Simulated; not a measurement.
This triplet is an excited state, 0.83 eV above the relaxed singlet at the level frozen-core CCSD(T)/cc-pVDZ // B3LYP-D3(BJ)/def2-TZVP.

These are B3LYP-D3(BJ)/def2-TZVP in values and carry that method's errors. No frequencies were computed at this level.

Input for the program:
```yaml
crystal:
  periodic: [false, false, false]
  atoms:
    - { symbol: C, position_ang: [-1.355441, -0.144036, 0.043361] }
    - { symbol: Ge, position_ang: [0.143889, 0.871457, 0.950382] }
    - { symbol: C, position_ang: [1.767381, 0.243463, 0.005048] }
    - { symbol: O, position_ang: [1.568972, -0.579415, -0.881793] }
    - { symbol: H, position_ang: [-1.354468, 0.083593, -1.020953] }
    - { symbol: H, position_ang: [-2.32751, 0.115531, 0.458215] }
    - { symbol: H, position_ang: [-1.195105, -1.213695, 0.165344] }
    - { symbol: H, position_ang: [2.752282, 0.623101, 0.280395] }
basis:
  gaussian: { orbitals: def2-tzvp }
hamiltonian:
  xc: b3lyp
  dispersion: d3bj
relax:
  max_steps: 150
magnetization:
  spin_polarized: true
  initial_magnetization: 2
```

Output:

```
Functional definition: B3LYP
1076 factors; their error is unknown
mean field evaluation 1: about -60689.4392 eV, gradient 5.8e1 eV
mean field evaluation 2: about -60578.9184 eV, gradient 1.4e2 eV
mean field evaluation 4: about -60702.9870 eV, gradient 2.2e1 eV
mean field evaluation 8: about -60704.9812 eV, gradient 5.0e-1 eV
mean field evaluation 16: about -60705.1963 eV, gradient 2.6e-3 eV
mean field -60705.19629365 eV, -2230.8748163319 hartree, gradient 3.0e-5 eV, S^2 2.006595; 2 other end points of the search recorded, 0 dependent functions left out
reference -60705.19653632 eV, -2230.8748252495 hartree; 29, 27 occupied and 136, 138 virtual orbitals, 1076 factors
relax step   1: F+E_penalty+E_count = -60705.48694501 eV  Δ(F+E_penalty+E_count) = +0.000e0 eV  max|allowed force component| = 7.448e-1 eV/Å  Δτ_max = 0.0000 Å  (54 SCF iters, accepted)
these checks for a lower state are left out or cut short: starts, cluster_reference, orbital_swaps, neighbouring_geometries, increment
1076 factors; their error is unknown
mean field evaluation 32: about -60705.2231 eV, gradient 2.5e-1 eV
mean field -60705.22337174 eV, -2230.8758114333 hartree, gradient 3.3e-5 eV, S^2 2.006226; 0 other end points of the search recorded, 0 dependent functions left out
reference -60705.22361645 eV, -2230.8758204260 hartree; 29, 27 occupied and 136, 138 virtual orbitals, 1076 factors
relax step   2: F+E_penalty+E_count = -60705.51075987 eV  Δ(F+E_penalty+E_count) = -2.381e-2 eV  max|allowed force component| = 4.215e-1 eV/Å  Δτ_max = 0.0902 Å  (41 SCF iters, accepted)
these checks for a lower state are left out or cut short: starts, cluster_reference, orbital_swaps, neighbouring_geometries, increment
1076 factors; their error is unknown
mean field -60705.20426079 eV, -2230.8751091187 hartree, gradient 3.7e-5 eV, S^2 2.006192; 0 other end points of the search recorded, 0 dependent functions left out
reference -60705.20450719 eV, -2230.8751181739 hartree; 29, 27 occupied and 136, 138 virtual orbitals, 1076 factors
relax step   3: F+E_penalty+E_count = -60705.49055096 eV  Δ(F+E_penalty+E_count) = +2.021e-2 eV  max|allowed force component| = 6.367e-1 eV/Å  Δτ_max = 0.0547 Å  (40 SCF iters, rejected (line search))
these checks for a lower state are left out or cut short: starts, cluster_reference, orbital_swaps, neighbouring_geometries, increment
1076 factors; their error is unknown
mean field -60705.22487041 eV, -2230.8758665084 hartree, gradient 2.5e-5 eV, S^2 2.006006; 0 other end points of the search recorded, 0 dependent functions left out
reference -60705.22511535 eV, -2230.8758755097 hartree; 29, 27 occupied and 136, 138 virtual orbitals, 1076 factors
relax step   4: F+E_penalty+E_count = -60705.51282507 eV  Δ(F+E_penalty+E_count) = -2.065e-3 eV  max|allowed force component| = 2.193e-1 eV/Å  Δτ_max = 0.0105 Å  (43 SCF iters, accepted)
these checks for a lower state are left out or cut short: starts, cluster_reference, orbital_swaps, neighbouring_geometries, increment
1076 factors; their error is unknown
mean field -60705.22557003 eV, -2230.8758922187 hartree, gradient 1.3e-5 eV, S^2 2.005976; 0 other end points of the search recorded, 0 dependent functions left out
reference -60705.22581573 eV, -2230.8759012483 hartree; 29, 27 occupied and 136, 138 virtual orbitals, 1076 factors
relax step   5: F+E_penalty+E_count = -60705.51211542 eV  Δ(F+E_penalty+E_count) = +7.097e-4 eV  max|allowed force component| = 1.695e-1 eV/Å  Δτ_max = 0.0550 Å  (43 SCF iters, rejected (line search))
these checks for a lower state are left out or cut short: starts, cluster_reference, orbital_swaps, neighbouring_geometries, increment
1076 factors; their error is unknown
mean field evaluation 64: about -60705.2280 eV, gradient 1.1e-5 eV
mean field -60705.22796092 eV, -2230.8759800823 hartree, gradient 1.1e-5 eV, S^2 2.006032; 0 other end points of the search recorded, 0 dependent functions left out
reference -60705.22820630 eV, -2230.8759890999 hartree; 29, 27 occupied and 136, 138 virtual orbitals, 1076 factors
relax step   6: F+E_penalty+E_count = -60705.51508626 eV  Δ(F+E_penalty+E_count) = -2.261e-3 eV  max|allowed force component| = 7.938e-2 eV/Å  Δτ_max = 0.0275 Å  (42 SCF iters, accepted)
these checks for a lower state are left out or cut short: starts, cluster_reference, orbital_swaps, neighbouring_geometries, increment
1076 factors; their error is unknown
mean field -60705.22932682 eV, -2230.8760302782 hartree, gradient 9.2e-6 eV, S^2 2.006038; 0 other end points of the search recorded, 0 dependent functions left out
reference -60705.22957267 eV, -2230.8760393130 hartree; 29, 27 occupied and 136, 138 virtual orbitals, 1076 factors
relax step   7: F+E_penalty+E_count = -60705.51564567 eV  Δ(F+E_penalty+E_count) = -5.594e-4 eV  max|allowed force component| = 5.493e-3 eV/Å  Δτ_max = 0.0228 Å  (44 SCF iters, accepted)
1076 factors; their error is unknown
mean field evaluation 96: about -60705.2293 eV, gradient 4.0e-5 eV
mean field -60705.22932682 eV, -2230.8760302782 hartree, gradient 3.6e-5 eV, S^2 2.006038; 3 other end points of the search recorded, 0 dependent functions left out
reference -60705.22957267 eV, -2230.8760393130 hartree; 29, 27 occupied and 136, 138 virtual orbitals, 1076 factors
Total energy: -60705.51589152 eV, -2230.8865613367 hartree
Atom 0 at    -1.392981    -0.149846     0.042489 Å, force    -0.004209    -0.002615    -0.002528 eV/Å
Atom 1 at     0.123018     0.827348     0.902895 Å, force     0.003303     0.005350     0.005195 eV/Å
Atom 2 at     1.806224     0.234039    -0.010650 Å, force     0.002969    -0.001658    -0.002254 eV/Å
Atom 3 at     1.699043    -0.579157    -0.899625 Å, force     0.002490    -0.000261    -0.000487 eV/Å
Atom 4 at    -1.418880     0.081060    -1.022819 Å, force    -0.003644     0.002638    -0.000126 eV/Å
Atom 5 at    -2.331194     0.154368     0.503734 Å, force    -0.003657    -0.003589    -0.003010 eV/Å
Atom 6 at    -1.255904    -1.224008     0.170147 Å, force    -0.002744    -0.000710     0.002900 eV/Å
Atom 7 at     2.770675     0.656195     0.313828 Å, force     0.005493     0.000845     0.000310 eV/Å
Dipole moment:    -0.074454     0.193002     0.226003 e Å
```

Cost: around 80 core-seconds (rough).
